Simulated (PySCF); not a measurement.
All values below come from PySCF with B3LYP-D3(BJ)/def2-TZVP. All species are isolated molecules in the gas phase. One relaxed conformer stands for a flexible species; it need not be the lowest. B3LYP has the VWN-RPA correlation part, as in Gaussian. Delta-SCF ions had no search for a lower state. 

Reference species (SMILES): `S` (neutral, multiplicity 1).

- vertical ionisation energy (Delta-SCF) = 10.41 eV
- HOMO = -7.23 eV

Changed species: `S[Si](C)(C)C` (C–Si–S–H torsion 180°) (X = trimethylsilyl; the reference has X = H).

Q: What does the change do to the vertical ionisation energy (Delta-SCF) and HOMO?

A: the vertical ionisation energy (Delta-SCF) drops by 1.31 eV, to 9.10 eV; the HOMO rises by 0.45 eV, to -6.78 eV.
